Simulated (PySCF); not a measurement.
Gas-phase reaction: 2 GaCl2 + 5 H2 → 2 GaH3 + 4 HCl

Method: PySCF energies (xtb for GFN2) plus ideal-gas RRHO corrections (1 bar). † marks an energy on the PBE0/def2-TZVP geometry and frequencies; other levels use their own. MP2 freezes the core. Open shells (unrestricted): GaCl2 (multiplicity 2); the rest are closed-shell singlets. GFN2 has no spin-polarisation term. B3LYP is the form with VWN-RPA correlation. Ga: all electrons, no relativistic terms. GaCl2, GaH3: computed as isolated molecules; such fragments, hydroxides, amides, oligomers or adducts are transient or little studied in the gas. MP2 isn't extrapolated to the basis-set limit.

```tsv
level	ΔH°(298 K), kJ
B3LYP/def2-TZVP†	?
BLYP/def2-TZVP†	263
GFN2-xTB	382
MP2/def2-TZVPP†	228
r2SCAN/def2-TZVP†	?
```

### Question
Fill in the missing entries.

### Answer

- B3LYP/def2-TZVP†, ΔH°(298 K), kJ: 239
- r2SCAN/def2-TZVP†, ΔH°(298 K), kJ: 264
